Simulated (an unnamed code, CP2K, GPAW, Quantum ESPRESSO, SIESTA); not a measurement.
# RuPt (P1, 2 atoms in the cell) computed with different codes at matched settings

Self-consistent single point.

```yaml
crystal:
  lattice:
    - [2.74633, 0.00000, 0.00000]
    - [0.00000, 2.74633, 0.00000]
    - [0.00000, 0.00000, 3.91487]
  atoms:
    - { symbol: Ru, position: [0.97906, 0.00229, 0.00204] }
    - { symbol: Pt, position: [0.52094, 0.49772, 0.49796] }
```

Shared settings, as the unnamed code writes them: kpoints.mp_grid.grid = 9 9 6; scf.occupations.method = fermi_dirac; scf.occupations.width = 0.1 eV. Potentials and cutoffs stand in the table.

```tsv
code	model	pressure (GPa)	largest force (eV/Å)	cutoff
GPAW	LDA (Perdew-Wang 92), GPAW PAW datasets LDA (gpaw-data 1.0.1)	-17.35	0.567	550 eV
unnamed code	LDA (PW92), PAW files made with PBE	-16.40	0.591	default
Quantum ESPRESSO	LDA (PZ), GBRV 1.5 ultrasoft (LDA) pseudopotentials	-17.04	0.594	40 Ry
CP2K	LDA (Pade form), GPW, DZVP-MOLOPT-SR-GTH basis, GTH-PADE potentials (GTH_POTENTIALS)	-41.25	0.389	grid 500 Ry
SIESTA	LDA PW92, numerical atomic orbitals DZP, PseudoDojo LDA standard norm-conserving potentials (rewritten from UPF to PSML)	-14.28	0.692	grid 300 Ry
```

On the unnamed code's run: spin-orbit coupling is off. Spin polarisation is off.

The spread over the programs that give each value: pressure within 26.97 GPa; largest force within 0.303 eV/Å.

CP2K and SIESTA use small atom-centred bases, whose incompleteness enters pressures, forces and empty levels differently from a plane-wave cutoff. The unnamed code's pressure is given at a fixed set of plane waves, as the other plane-wave codes print theirs; with its correction for the finite basis it is -16.26 GPa. The same LDA comes in different parametrisations, which differ slightly. In the pressure, CP2K (by 24.21) and SIESTA (by 2.76) lie more than 1 GPa from the median of the plane-wave programs. In the force vectors, CP2K (by 0.203) and SIESTA (by 0.104) lie more than 0.08 eV/Å from the median of the plane-wave programs.

The starting cell comes from a database of computed structures (which also holds hypothetical and non-ambient phases and stackings), without a prior relaxation at this level. Its atoms were displaced at random from the sites of space group no. 123.

Left out of this page: Elk (not drawn, or without a comparable value).

Keys are those of the unnamed code.
